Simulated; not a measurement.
Output of an unnamed-code run (abridged):

```
WARN dft: RAYON_NUM_THREADS=1 ignored (pool sized by the plan → 1); use --threads N
Pseudopotentials: kind: paw
Pseudopotential: V, paw, valence charge 13
Pseudopotential: B, paw, valence charge 3
Pseudopotential: Os, paw, valence charge 16
Crystal: 6 atoms, lattice volume = 53.448 Å³
Basis set: ecut = 420 eV, 1045 PW (Γ)
Bands: 27, of which v1, the nominal top of the filled ones, is band 21 counted from 1 (20 counted from 0)
Symmetry: 1 space group operations
Space group: P1 (ITA 1), of the structure as read, at distance tolerance 3.8e-5 Å
k-points: 98 of 192 (time reversal used)
PAW frozen core: V, regenerated for the run's functional, and the local potential with it
PAW frozen core: B, regenerated for the run's functional, and the local potential with it
PAW frozen core: Os, regenerated for the run's functional, and the local potential with it
Initial density: superposition of atomic densities (chi_scale 0.1, normalization cell, long waves kept (reshape's long-wave potential 0.37 eV rms))
Initial wavefunctions: pseudopotential atomic-orbital guess
Eigensolver: davidson
Functional: x = slater, c = lda
SCF iter   1: F=—  HF=-14599.774246 eV  |F-HF|=—  |Δ(HF+E_count)|=         —  Δρ=3.51e-1  dr2=3.50e2  ethr=3.10e-3  ⟨swp⟩=6.1  Hψ=11365  notcnv=0
all-band conjugate gradients solve this SCF's bands
preconditioner: auto → Kerker (q_TF=auto, 2.610 Å⁻¹)
SCF iter   2: F=—  HF=-14586.733356 eV  |F-HF|=—  |Δ(HF+E_count)|=    1.30e1  Δρ=1.71e-1  dr2=1.00e2  ethr=3.10e-3  ⟨swp⟩=3.2  Hψ=6201  notcnv=0  defer=78
SCF iter   3: F=—  HF=-14581.083226 eV  |F-HF|=—  |Δ(HF+E_count)|=    5.65e0  Δρ=6.02e-2  dr2=6.86e0  ethr=3.10e-3  ⟨swp⟩=3.9  Hψ=6517  notcnv=0  defer=81
SCF iter   4: F=—  HF=-14580.506389 eV  |F-HF|=—  |Δ(HF+E_count)|=   5.77e-1  Δρ=2.69e-2  dr2=1.50e0  ethr=3.10e-3  ⟨swp⟩=2.7  Hψ=4484  notcnv=0  defer=85
SCF iter   5: F=—  HF=-14580.314985 eV  |F-HF|=—  |Δ(HF+E_count)|=   1.91e-1  Δρ=7.66e-3  dr2=6.91e-2  ethr=3.10e-3  ⟨swp⟩=2.4  Hψ=4690  notcnv=0  defer=85
SCF iter   6: F=—  HF=-14580.310552 eV  |F-HF|=—  |Δ(HF+E_count)|=   4.43e-3  Δρ=1.96e-3  dr2=3.68e-3  ethr=1.68e-4  ⟨swp⟩=2.1  Hψ=3344  notcnv=0  defer=83
SCF iter   7: F=—  HF=-14580.310011 eV  |F-HF|=—  |Δ(HF+E_count)|=   5.41e-4  Δρ=4.83e-4  dr2=1.98e-4  ethr=8.98e-6  ⟨swp⟩=2.1  Hψ=3120  notcnv=0  defer=83
SCF iter   8: F=—  HF=-14580.309979 eV  |F-HF|=—  |Δ(HF+E_count)|=   3.11e-5  Δρ=1.39e-4  dr2=1.93e-5  ethr=4.83e-7  ⟨swp⟩=2.7  Hψ=4236  notcnv=0  defer=83
SCF iter   9: F=—  HF=-14580.309975 eV  |F-HF|=—  |Δ(HF+E_count)|=   4.55e-6  Δρ=2.80e-5  dr2=1.25e-6  ethr=4.71e-8  ⟨swp⟩=2.5  Hψ=3676  notcnv=0  defer=83
SCF iter  10: F=—  HF=-14580.309975 eV  |F-HF|=—  |Δ(HF+E_count)|=   1.98e-7  Δρ=1.12e-5  dr2=2.70e-7  ethr=3.05e-9  ⟨swp⟩=1.4  Hψ=2665  notcnv=0  defer=83
SCF iter  11: F=-14580.309975 eV  HF=-14580.309975 eV  |F-HF|=6.99e-9  |Δ(HF+E_count)|=   3.01e-8  Δρ=2.54e-6  dr2=9.11e-9  ethr=2.44e-10  ⟨swp⟩=10.3  Hψ=11466  notcnv=0
SCF 1 converged in 11 iterations: F = -14580.309975 eV  dr2 = 9.11e-9
SCF converged after 11 iterations
Free energy (F): -14580.309975 eV
Harris-Foulkes:  -14580.309975 eV  (|F-HF|=6.99e-9)
Internal energy: -14580.288639 eV  (E = F + TS)
E sigma→0 (E₀):  -14580.299307 eV
Entropy (-TS):   -0.021336 eV (-3.556 meV/atom)
Fermi energy:    15.865408 eV
--- Per-component energies (eV) ---
  E_band       = -273.290787
  E_kinetic    = 989.896489
  E_local      = -2602.604270  (includes V_loc(G=0)·N_el)
  E_nonlocal   = 322.665617
  E_hartree    = 1023.302325
  E_xc         = -479.780219
  E_vxc        = -548.574807  (∫ρ·V_xc dr)
  E_paw        = -10145.090305  (= ΣΔE_a)
  E_vpaw       = -481.279826  (= ΣTr[D̂ρ^β])
  E_aug_tail   = 0.001399  (compensation charges beyond the density's cutoff)
  E_ewald      = -3689.571984
  E_core_change = 0.892310  (= ΣΔE_core)
  E_smearing   = -0.021336  (= −TS)
  E_closure    = -0.000000  (closes the sum)
  Σ components = -14580.309975   (vs F -14580.309975, Δ=0.00e0)
--- Forces (eV/Å), atoms counted from 1 ---
  atom   1  V     -0.13568361    -0.69178351    -0.38290783
  atom   2  B      0.16275349    -3.45811374    -0.97579007
  atom   3  B     -0.56454504    -0.38528490     1.14338154
  atom   4  B      0.20238276     3.91895815     2.16467765
  atom   5  B      0.78228926     0.85187683     0.21110207
  atom   6  Os    -0.44720079    -0.23565846    -2.16034403
  max |Σ_I F_I| component: 1.19e-4 eV/Å
--- Stress (GPa, compression-positive) ---
      -15.412880      -2.470441      -0.262258
       -2.470441       1.577422       4.129481
       -0.262259       4.129480      -6.991114
  P = ⅓ Tr σ = -6.9422 GPa (-69.422 kbar)
  The stress holds the Pulay correction. Without it, at fixed plane waves, as pw.x and ABINIT print it: P = -7.1332 GPa
--- Band table (eV; the first three rows and the last of 98) ---
  k-point 0: bands = ["-71.0825", "-47.2822", "-30.5810", "-30.1621", "-30.1464", "-21.5175", "-21.2915", "-21.2580", "2.1524", "4.1144", "6.8594", "9.9364", "12.2004", "12.4492", "12.4883", "13.3020", "13.5499", "13.8780", "15.5476", "15.6983", [...]
  k-point 1: bands = ["-71.0825", "-47.2822", "-30.5810", "-30.1621", "-30.1464", "-21.5175", "-21.2915", "-21.2580", "2.3419", "3.6390", "7.4525", "9.8484", "11.8403", "12.2544", "12.4525", "13.3752", "13.8154", "13.8821", "15.3993", "15.8045", [...]
  k-point 2: bands = ["-71.0783", "-47.2743", "-30.5716", "-30.2298", "-30.1628", "-21.5081", "-21.3204", "-21.2967", "2.4814", "4.3176", "7.3156", "10.1613", "11.5498", "12.0745", "12.8133", "13.1529", "13.4104", "13.6371", "15.2666", "15.6827", [...]
  k-point 97: bands = ["-71.0537", "-47.2280", "-30.6049", "-30.5135", "-30.2668", "-21.6401", "-21.4537", "-21.3600", "5.9063", "6.6773", "7.7600", "8.0446", "9.4533", "11.3248", "11.6340", "12.4956", "13.0513", "13.6691", "14.2723", "15.2850", [...]
```

The structure:

```
CELL_PARAMETERS angstrom
      2.87749     0.00000     0.00000
     -1.43874     2.49198     0.00000
      0.00000     0.00000     7.45371
ATOMIC_POSITIONS crystal
  V  0.01505 0.01835 0.00310
  B  0.01812 0.03317 0.70949
  B  0.02134 0.01063 0.28353
  B  0.28377 0.60610 0.79074
  B  0.30992 0.65202 0.20255
  Os 0.35179 0.67973 0.51057
```

### Question
Write an input that gives this output.

### Answer
Other spellings and defaults could give the same log, and not every line can be read from it. The input that was run (DFT, LDA (PW92), plane waves, PAW files made with PBE):

Input for the unnamed code:
```yaml
crystal:
  lattice:
    - [2.877490, 0.000000, 0.000000]
    - [-1.438745, 2.491979, 0.000000]
    - [0.000000, 0.000000, 7.453710]
  atoms:
    - { symbol: V, position: [0.015047, 0.018350, 0.003100] }
    - { symbol: B, position: [0.018122, 0.033169, 0.709495] }
    - { symbol: B, position: [0.021343, 0.010628, 0.283533] }
    - { symbol: B, position: [0.283772, 0.606104, 0.790743] }
    - { symbol: B, position: [0.309922, 0.652023, 0.202554] }
    - { symbol: Os, position: [0.351793, 0.679727, 0.510574] }
basis:
  ecutwfc: 420.0
kpoints:
  mp_grid: { grid: [8, 8, 3] }
hamiltonian:
  xc: lda
  pseudopotentials: { paw: { folder: ./paw }, kind: paw }
scf:
  occupations: { method: fermi_dirac, width: 0.05 }
output:
  forces: true
  eigenvalues: true
  stress: true
```

The starting cell comes from a database of computed structures (which also holds hypothetical and non-ambient phases and stackings), without a prior relaxation at this level. Its atoms were displaced at random from the sites of space group no. 187. Spin-orbit coupling is off. Spin polarisation is off. With a pressure of about -7 GPa the cell is away from its equilibrium volume at this level. Forces in this geometry exceed 1 eV/Å. The unnamed code's pressure includes its estimate of the finite-basis (Pulay) stress.

The unnamed code is a first-principles code.
